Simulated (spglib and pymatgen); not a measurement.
```cif
data_Co2Li2S4
_chemical_formula_sum 'Li2 Co2 S4'
_space_group_name_H-M_alt 'P2/c'
_space_group_IT_number 13
_space_group_name_Hall '-P 2yc'
_cell_length_a 5.68733
_cell_length_b 3.40753
_cell_length_c 5.90215
_cell_angle_alpha 90.000
_cell_angle_beta 90.024
_cell_angle_gamma 90.000
loop_
_atom_site_label
_atom_site_type_symbol
_atom_site_symmetry_multiplicity
_atom_site_Wyckoff_symbol
_atom_site_fract_x
_atom_site_fract_y
_atom_site_fract_z
_atom_site_occupancy
Li1 Li 2 f 0.50000 0.25822 0.25000 1
Co1 Co 2 e 0.00000 0.25066 0.25000 1
S1 S 4 g 0.20171 0.24915 0.91740 1
```

Q: What layers does a cut along (110) meet, and what is the surface unit cell?

A: Surface mesh 5.902 Å × 6.630 Å, angle 90.0°, area 39.13 Å². The stacking repeats (up to a lateral shift) every 2.923 Å. Layers (atoms within 0.1 Å grouped), per mesh:

```
layer  height (Å)  atoms  gap to next (Å)
-----  ----------  -----  ---------------
1            0.01  Co Li             0.58
2            0.59      S             0.28
3            0.87      S             0.58
4            1.45  Li Co             0.60
5            2.05      S             0.29
6            2.34      S             0.60
```

Coordinates from mp-1176780 of the Materials Project (computed, not measured). Worked out with spglib and pymatgen to 0.01 Å.
